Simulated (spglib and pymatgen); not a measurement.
**LiF structure problem**

```cif
data_F2Li2
_chemical_formula_sum 'Li2 F2'
_space_group_name_H-M_alt 'P63mc'
_space_group_IT_number 186
_space_group_name_Hall 'P 6c -2c'
_cell_length_a 3.06094
_cell_length_b 3.06094
_cell_length_c 4.80732
_cell_angle_alpha 90.000
_cell_angle_beta 90.000
_cell_angle_gamma 120.000
loop_
_atom_site_label
_atom_site_type_symbol
_atom_site_symmetry_multiplicity
_atom_site_Wyckoff_symbol
_atom_site_fract_x
_atom_site_fract_y
_atom_site_fract_z
_atom_site_occupancy
Li1 Li 2 b 0.33333 0.66667 0.38115 1
F1 F 2 b 0.66667 0.33333 0.49384 1
```

Compute the powder pattern for Fe Kα radiation (λ = 1.93735 Å).

Simulated powder pattern, Fe Kα, λ = 1.93735 Å (kinematic, ideal powder, no thermal factors, no anomalous dispersion; the 30 strongest lines at most, above 1 %, up to 2θ = 90°):

| 2θ (°) | I/Imax (%) | hkl |
|---|---|---|
| 42.87 | 62 | (1 0 -1 0) |
| 47.53 | 43 | (0002) |
| 49.33 | 100 | (1 0 -1 1) |
| 65.91 | 21 | (1 0 -1 2) |
| 78.53 | 33 | (1 1 -2 0) |
| 89.88 | 29 | (1 0 -1 3) |

Coordinates from mp-1185301 of the Materials Project (computed, not measured). By spglib and pymatgen, symprec 0.01 Å.
